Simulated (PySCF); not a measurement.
Gas-phase reaction: H2CSiH2 + C3H4 (propyne) = (CH3)2Si + C2H2 (acetylene)

Energies from PySCF, thermal terms from the rigid-rotor harmonic-oscillator model, ideal gas at 1 bar. † marks an energy on the PBE0/def2-TZVP geometry and frequencies; other levels use their own. MP2 and CCSD(T) freeze the core. 6-31G* has spherical d functions here. All species are closed-shell singlets. No R ln 2 is added for the mirror-image form of (CH3)2Si. H2CSiH2, (CH3)2Si: computed as isolated molecules; such fragments, hydroxides, amides, oligomers or adducts are transient or little studied in the gas. MP2 isn't extrapolated to the basis-set limit; its ΔH°(298 K) is 9.6 kJ in def2-SVP and 3.1 kJ in def2-TZVPP. CCSD(T) isn't extrapolated to the basis-set limit; its ΔH°(298 K) is 5.7 kJ in def2-SVP and -3.8 kJ in def2-TZVPP. The harmonic model lacks anharmonicity and excited electronic states, which grow with temperature; levels with a mode under 35 cm⁻¹ are left out. Internal rotation in (CH3)2Si is treated as a harmonic vibration of one conformer, which makes the entropy rough.

```csv
level,"ΔE electronic, kJ","ΔH°(298 K), kJ","ΔS°(298 K), J/K","ΔG°(1200 K), kJ"
BLYP/def2-TZVP†,3,11,5,-1
CCSD(T)/def2-TZVPP†,-11,-4,5,-15
HF/6-31G*,-25,-17,13,-37
MP2/def2-TZVPP†,-4,3,5,-9
PBE/def2-SVP,6,14,4,5
PBE/def2-TZVP†,0,8,5,-4
PBE0/def2-QZVP†,-7,1,5,-11
PBE0/def2-SVP†,-1,6,5,-5
LDA/def2-TZVP†,5,13,5,1
```
ΔH° is lowest at HF/6-31G* and highest at PBE/def2-SVP. No reference value is set beside these.
